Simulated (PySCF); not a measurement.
PySCF job for GeH₈N₂Si, SMILES N[SiH2][NH][GeH3], PBE-D3(BJ)/def2-SVP. Geometry: PBE-D3(BJ)/def2-SVP. The structure was generated by enumeration, and PubChem lists no compound with its InChIKey, so it may never have been made. Other conformers were not sampled.

```python
import numpy as np
from pyscf import gto, scf, dft, df
from pyscf.hessian import thermo

mol = gto.M(
    atom='''
    Si    1.67428136    0.26557242   -0.35221084
    N     2.81452941    0.44170024    0.94997790
    N     0.23841822   -0.51471203    0.25712258
    Ge   -1.53544169   -0.13399749   -0.11795033
    H     2.45472868   -0.50718273   -1.38856247
    H     1.14202783    1.52119473   -1.00354347
    H     2.60267159    1.04557964    1.74772406
    H     3.81435765    0.45034987    0.73690843
    H     0.38837170   -1.37556135    0.79409434
    H    -2.36732240   -0.34894384    1.17730211
    H    -2.11740450   -1.04902780   -1.23642848
    H    -1.59386925    1.34457965   -0.57183539
    ''',
    basis='def2-SVP',
    charge=0,
    spin=0,
    max_memory=1600,
    verbose=3,
)
mf = dft.RKS(mol, xc='pbe').density_fit(auxbasis='def2-universal-jkfit')
mf.disp = 'd3bj'
mf.grids.level = 3
mf.conv_tol = 1e-11
mf.max_cycle = 100
mf.kernel()

# [left out here: the lines that compute and print the analytic Hessian (its translational invariance restored by hand, since the grid's response is missing), thermochemistry and intensities]
```

Log of the run:

```
converged SCF energy = -2479.81243860503

WARN: DFTD3 does not support analytical Hessian, using finite difference


WARN: Mole.unit (angstrom) is changed to Bohr

Mode                                 0                   1                   2
Irrep
Freq [cm^-1]                       49.7140             57.7941            161.7992
Reduced mass [au]                   1.9718              1.5948              3.1614
Force const [Dyne/A]                0.0029              0.0031              0.0488
Char temp [K]                      71.5274             83.1528            232.7930
Normal mode                   x     y     z       x     y     z       x     y     z
       0  Si                 0.02 -0.00 -0.02    0.01 -0.05 -0.02    0.08  0.00 -0.05
       1   N                -0.07  0.03  0.06   -0.06  0.09  0.02   -0.03 -0.05  0.06
       2   N                 0.01 -0.08 -0.13    0.00 -0.07 -0.05    0.01  0.13 -0.05
       3  Ge                 0.00  0.01  0.02    0.01  0.02  0.01   -0.03 -0.02  0.01
       4   H                 0.11  0.05  0.02    0.08 -0.10  0.07    0.11 -0.10  0.05
       5   H                 0.01 -0.01 -0.02   -0.02 -0.12 -0.12    0.22  0.00 -0.17
       6   H                -0.14  0.00  0.05   -0.13  0.12 -0.03   -0.10 -0.03  0.03
       7   H                -0.06  0.08  0.12   -0.05  0.13  0.06   -0.01 -0.06  0.16
       8   H                 0.02 -0.09 -0.15   -0.02 -0.08 -0.05    0.04  0.22  0.10
       9   H                 0.11  0.35  0.15    0.01 -0.36 -0.05    0.06 -0.16  0.05
      10   H                -0.20 -0.16  0.27    0.03  0.32 -0.25    0.01 -0.02  0.00
      11   H                 0.10 -0.07 -0.26   -0.01  0.14  0.42   -0.21 -0.00  0.07
Mode                                 3                   4                   5
Irrep
Freq [cm^-1]                      194.2054            294.5509            366.9059
Reduced mass [au]                   2.2980              1.3627              1.2727
Force const [Dyne/A]                0.0511              0.0697              0.1009
Char temp [K]                     279.4183            423.7932            527.8960
Normal mode                   x     y     z       x     y     z       x     y     z
       0  Si                -0.04  0.00 -0.06   -0.04  0.02 -0.02    0.02 -0.01 -0.00
       1   N                -0.11 -0.07  0.01   -0.09  0.00 -0.00    0.01  0.09 -0.06
       2   N                 0.01  0.03  0.08   -0.00 -0.01 -0.01    0.00  0.01  0.04
       3  Ge                 0.04  0.00  0.00    0.03 -0.00  0.00   -0.01  0.00 -0.00
       4   H                -0.05  0.05 -0.10   -0.01  0.02  0.01    0.04  0.00 -0.00
       5   H                -0.08 -0.01 -0.06   -0.03  0.03 -0.00   -0.04 -0.06 -0.02
       6   H                -0.34 -0.27  0.11    0.13  0.15 -0.06   -0.12 -0.59  0.40
       7   H                -0.10  0.36  0.04   -0.05 -0.74  0.21    0.08 -0.27  0.31
       8   H                 0.04  0.06  0.13    0.03  0.15  0.22   -0.02 -0.15 -0.21
       9   H                -0.01  0.02 -0.03    0.03 -0.01  0.00   -0.05  0.01 -0.02
      10   H                 0.08 -0.01 -0.01    0.00  0.04 -0.01    0.02 -0.02  0.00
      11   H                 0.05 -0.00 -0.03    0.04  0.00  0.02   -0.00 -0.00 -0.01
Mode                                 6                   7                   8
Irrep
Freq [cm^-1]                      408.1539            525.4325            570.0693
Reduced mass [au]                   1.1883              1.8234              1.1195
Force const [Dyne/A]                0.1166              0.2966              0.2144
Char temp [K]                     587.2426            755.9804            820.2028
Normal mode                   x     y     z       x     y     z       x     y     z
       0  Si                 0.00 -0.00  0.02    0.06  0.01 -0.05    0.01 -0.05 -0.00
       1   N                 0.04  0.02 -0.02    0.00 -0.00  0.02   -0.00  0.02 -0.01
       2   N                 0.01 -0.07 -0.05    0.05 -0.07  0.08    0.01  0.00  0.02
       3  Ge                -0.01  0.00 -0.01   -0.04 -0.00  0.00    0.00  0.01 -0.01
       4   H                 0.10  0.15 -0.02    0.06  0.21 -0.20   -0.07  0.28 -0.30
       5   H                -0.10 -0.05  0.00   -0.04  0.08  0.17   -0.14  0.12  0.43
       6   H                 0.02 -0.26  0.18   -0.11  0.17 -0.13   -0.18  0.15 -0.15
       7   H                 0.03  0.10 -0.05    0.04 -0.04  0.17    0.04 -0.01  0.20
       8   H                -0.02  0.40  0.70    0.12 -0.03  0.12   -0.13 -0.04  0.00
       9   H                 0.10 -0.04  0.06   -0.25  0.17 -0.11    0.24 -0.20  0.11
      10   H                -0.09  0.04  0.01   -0.04  0.16 -0.13    0.06 -0.21  0.14
      11   H                -0.04  0.01  0.02    0.37  0.02  0.00   -0.43 -0.02 -0.03
Mode                                 9                  10                  11
Irrep
Freq [cm^-1]                      610.3878            647.5152            740.0108
[...]
Reduced mass [au]                   1.4176              1.0737              1.4013
Force const [Dyne/A]                0.7259              0.5613              1.0786
Char temp [K]                    1341.3385           1355.2276           1644.4900
Normal mode                   x     y     z       x     y     z       x     y     z
       0  Si                 0.08  0.03 -0.01   -0.02  0.00 -0.04    0.03 -0.00  0.00
       1   N                -0.06  0.00  0.01    0.02 -0.01 -0.00   -0.00  0.00 -0.00
       2   N                -0.06 -0.02  0.01    0.01  0.01  0.00   -0.14 -0.02  0.01
       3  Ge                -0.00 -0.00  0.00   -0.00  0.00 -0.00    0.01  0.00 -0.00
       4   H                -0.34 -0.28 -0.09    0.35 -0.37  0.52   -0.01  0.02 -0.04
       5   H                -0.36 -0.08  0.13   -0.25  0.19  0.53   -0.13 -0.05  0.02
       6   H                 0.14 -0.04  0.09   -0.03 -0.02 -0.01   -0.01 -0.00 -0.00
       7   H                -0.10 -0.02 -0.23    0.04  0.05  0.07   -0.01  0.00 -0.03
       8   H                -0.32 -0.03  0.06    0.04  0.03  0.03    0.80  0.08 -0.07
       9   H                 0.18  0.02  0.12    0.00 -0.01 -0.00    0.07 -0.03  0.04
      10   H                 0.22 -0.09 -0.05    0.00 -0.03  0.02    0.03 -0.02  0.00
      11   H                 0.18  0.03  0.06    0.02  0.01  0.02   -0.08 -0.01 -0.01
Mode                                21                  22                  23
Irrep
Freq [cm^-1]                     1485.1505           2046.6581           2067.7099
Reduced mass [au]                   1.1218              1.0214              1.0177
Force const [Dyne/A]                1.4578              2.5207              2.5636
Char temp [K]                    2136.8008           2944.6854           2974.9741
Normal mode                   x     y     z       x     y     z       x     y     z
       0  Si                 0.01 -0.00  0.01    0.00  0.00  0.00   -0.00 -0.00 -0.00
       1   N                -0.06 -0.03 -0.06   -0.00  0.00  0.00    0.00 -0.00  0.00
       2   N                -0.00  0.00  0.00   -0.00 -0.00  0.00    0.00  0.00 -0.00
       3  Ge                -0.00 -0.00 -0.00   -0.00 -0.01 -0.01    0.01  0.00 -0.01
       4   H                -0.01  0.02  0.00    0.02 -0.02 -0.02   -0.02  0.02  0.03
       5   H                 0.01 -0.01  0.00   -0.01  0.01 -0.01    0.01 -0.01  0.00
       6   H                 0.66  0.08  0.08    0.00  0.00  0.00   -0.00  0.00 -0.00
       7   H                 0.08  0.36  0.55   -0.00 -0.00 -0.00    0.00  0.00 -0.00
       8   H                 0.01  0.00 -0.00   -0.00 -0.00 -0.00    0.00  0.00  0.00
       9   H                 0.00  0.00  0.00   -0.08 -0.04  0.10   -0.51 -0.13  0.81
      10   H                -0.00  0.00 -0.00    0.36  0.58  0.70   -0.03 -0.07 -0.11
      11   H                 0.00 -0.00  0.00   -0.00 -0.01 -0.02    0.00  0.15 -0.06
Mode                                24                  25                  26
Irrep
Freq [cm^-1]                     2103.7078           2118.9803           2131.3552
Reduced mass [au]                   1.0239              1.0460              1.0320
Force const [Dyne/A]                2.6698              2.7673              2.7620
Char temp [K]                    3026.7671           3048.7409           3066.5456
Normal mode                   x     y     z       x     y     z       x     y     z
       0  Si                 0.01 -0.01  0.00   -0.02  0.03 -0.00   -0.01  0.00  0.03
       1   N                -0.00 -0.00  0.00   -0.00  0.00  0.00   -0.00  0.00  0.00
       2   N                -0.00  0.00 -0.00    0.00  0.00 -0.00   -0.00 -0.00  0.00
       3  Ge                 0.00  0.01 -0.00    0.00  0.00 -0.00    0.00 -0.00  0.00
       4   H                -0.03  0.02  0.04    0.21 -0.21 -0.29    0.45 -0.46 -0.61
       5   H                -0.11  0.27 -0.14    0.28 -0.69  0.36   -0.15  0.35 -0.17
       6   H                 0.00  0.00 -0.00    0.00  0.00  0.00    0.01  0.00  0.00
       7   H                 0.00 -0.00  0.00   -0.00  0.01  0.00    0.00  0.00  0.01
       8   H                -0.01  0.00  0.00    0.00  0.01  0.00   -0.00 -0.00  0.00
       9   H                -0.08 -0.00  0.12   -0.03 -0.00  0.05   -0.01 -0.00  0.02
      10   H                -0.01  0.00 -0.04   -0.00 -0.00 -0.01   -0.02 -0.02 -0.03
      11   H                 0.03 -0.88  0.27    0.01 -0.30  0.09   -0.00  0.09 -0.03
Mode                                27                  28                  29
Irrep
Freq [cm^-1]                     3491.6342           3498.5952           3592.5385
Reduced mass [au]                   1.0498              1.0745              1.0959
Force const [Dyne/A]                7.5406              7.7488              8.3338
Char temp [K]                    5023.6842           5033.6996           5168.8630
Normal mode                   x     y     z       x     y     z       x     y     z
       0  Si                -0.00  0.00 -0.00   -0.00  0.00 -0.00    0.00 -0.00 -0.00
       1   N                 0.04  0.03  0.03    0.00  0.00  0.00    0.06 -0.03 -0.05
       2   N                 0.00 -0.00  0.00   -0.01  0.06 -0.04   -0.00  0.00  0.00
       3  Ge                -0.00  0.00  0.00    0.00  0.00 -0.00   -0.00  0.00  0.00
       4   H                 0.00 -0.00  0.00   -0.00 -0.00  0.00   -0.00  0.00  0.00
       5   H                -0.00 -0.00 -0.00    0.00 -0.00 -0.00   -0.00  0.00 -0.00
       6   H                 0.16 -0.41 -0.56    0.01 -0.02 -0.03   -0.13  0.38  0.51
       7   H                -0.65  0.01  0.15   -0.03  0.00  0.01   -0.68 -0.01  0.14
       8   H                -0.01  0.04 -0.02    0.13 -0.81  0.51    0.00 -0.00  0.00
       9   H                -0.00 -0.00  0.00    0.00 -0.00 -0.00    0.00 -0.00 -0.00
      10   H                 0.00 -0.00  0.00    0.00  0.00  0.00    0.00 -0.00  0.00
      11   H                -0.00  0.00 -0.00    0.00 -0.00  0.00    0.00 -0.00  0.00
temperature 298.1500 [K]
pressure 101325.00 [Pa]
Rotational constants [GHz] 13.58388 1.19348 1.15895
Symmetry number 1
Zero-point energy (ZPE) 0.08032 [Eh]   210872.980 [J/mol]
                           tot       elec      trans        rot        vib
Entropy [J/mol/K]       372.247      0.000    170.087    113.968     88.192
Cv [J/mol/K]            117.415      0.000     12.472     12.472     92.472
Cp [J/mol/K]            125.729      0.000     20.786     12.472     92.472
Internal energy [J/mol]                      3718.434   3718.434 224555.559
Internal energy [Eh]   -2479.72408  -2479.81244
Enthalpy [J/mol]                             6197.391   3718.434 224555.559
Enthalpy [Eh]          -2479.72313
Gibbs free energy [J/mol]                  -44514.180 -30261.090 198261.205
Gibbs free energy [Eh] -2479.76541
mode   freq/cm-1   IR/(km/mol)
   1       49.71         0.894
   2       57.79         0.590
   3      161.80         1.877
   4      194.21         3.612
   5      294.55        46.261
   6      366.91       137.705
   7      408.15        89.457
   8      525.43         4.776
   9      570.07        10.268
  10      610.39        43.806
  11      647.52        37.925
  12      740.01        73.803
  13      799.45       159.187
  14      812.91       106.129
  15      835.90       126.649
  16      854.53        83.661
  17      864.50        84.374
  18      907.88        26.297
  19      932.28       189.429
  20      941.93        87.344
  21     1142.98       158.111
  22     1485.15        43.546
  23     2046.66       150.831
  24     2067.71       136.129
  25     2103.71        27.228
  26     2118.98       226.290
  27     2131.36       142.880
  28     3491.63        17.256
  29     3498.60        22.225
  30     3592.54        19.127
max |gradient| / (hartree/bohr): 5.491352987477364e-05
APT charges: [ 1.52   -0.7842 -1.0343  1.2115 -0.3134 -0.2982  0.173   0.1557  0.1448
 -0.2671 -0.2859 -0.2219]
```

The calculation finished and met its thresholds.
